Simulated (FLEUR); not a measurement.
## Several settings converged on NaCl (I4mm, 2 atoms in the cell)

```
CELL_PARAMETERS angstrom
      0.00000     2.82846     2.82846
      2.82846     0.00000     2.82846
      2.82846     2.82846     0.00000
ATOMIC_POSITIONS crystal
  Na 0.00884 0.00884 0.99116
  Cl 0.50000 0.50000 0.50000
```

Base method: PBE, all-electron FLAPW (FLEUR), scalar-relativistic valence in FLEUR.

Base settings: Kmax = 4.1 1/bohr; GmaxXC = 16.4 1/bohr; xcFunctional = pbe; jspins = 1; l_soc = F; mode = hist; fermiSmearingEnergy = 0.00036749 Htr; mesh (inpgen div1-3) = 3 3 3; inpgen gamma flag = false; Gmax = 16.4 1/bohr.

Core times come from one kind of shared machine, to one figure; runs under 30 s give none.

**The k-point mesh**

Moved along: kpt_gamma.

The second cell is the first with its lattice scaled by 0.98.

Only quantities that move along the ladder and can be compared are tabulated.

```csv
kpt_div,free energy less the last step's (meV/atom),energy of the compressed cell less the first (meV/atom),gap on the mesh (eV),core time / last (rough)
2 2 2,125.32,29.52,5.111,0.08
3 3 3,8.80,13.92,5.182,0.09
5 5 5,0.08,12.28,5.191,0.1
7 7 7,0.00,12.26,5.191,0.2
9 9 9,0.00,12.25,5.191,0.4
10 10 10,0.00,12.25,5.191,0.6
12 12 12,0.00,12.26,5.191,0.7
14 14 14,0.00,12.25,5.191,1
```

Coarsest kpt_div that holds the free energy within 2 meV/atom of the last step, with all finer ones: 5 5 5, at about 0.1 of the last step's time; the step before is off by 8.8 meV/atom.

Coarsest kpt_div that holds the energy of the compressed cell less the first within 2 meV/atom of the last step, with all finer ones: 3 3 3, at about 0.09 of the last step's time; the step before is off by 17 meV/atom.

**The width of Fermi-Dirac smearing**

The mesh stays at the base's, so the ladder's end is converged at best in this setting alone.

Only quantities that move along the ladder and can be compared are tabulated; the gap is left out on so coarse a mesh.

```csv
fermiSmearingEnergy,free energy less the last step's (meV/atom)
0.0367493 Htr,-66.89
0.0183747 Htr,-1.06
0.00734986 Htr,0.00
0.00367493 Htr,0.00
0.00073499 Htr,0.00
```

Widest fermiSmearingEnergy that holds the free energy within 5 meV/atom of the last step, with all finer ones: 0.0183747 Htr; the step before is off by 67 meV/atom.

On the base run: the starting cell has typed, rounded lattice constants, without a prior relaxation at this level. Its lattice was rescaled by up to half a per cent. One atom was moved a little off its site on purpose. Values depend on the basis (sphere radii, cutoffs, local orbitals), which need not be converged.
